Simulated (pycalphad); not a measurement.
CALPHAD calculation (pycalphad, COST 507 light-alloy database (1999)), 1 atm. These are 1990s assessments: newer ones move some temperatures and phases. Kinetics are ignored, which matters at the lower temperatures.

How does the equilibrium phase assembly of Al-14.56Li-3.72Mg (at.%) change on cooling from 1100 K to 360 K?


| T (K) | phases above | phases below |
|---|---|---|
| 893.4 | LIQUID | FCC_A1 + LIQUID |
| 824.9 | FCC_A1 + LIQUID | ALLI + FCC_A1 + LIQUID |
| 801.9 | ALLI + FCC_A1 + LIQUID | ALLI + FCC_A1 |
| 517.7 | ALLI + FCC_A1 | ALLI + ALMG_BETA + FCC_A1 |
Changes were sought between steps of 20 K, so a narrower field can be missed.

Database names, with the compositions (at.%) that they take in these runs: ALLI: Al 52 Li 46-48; ALMG_BETA: Al 61 Mg 39. FCC_A1 is fcc.
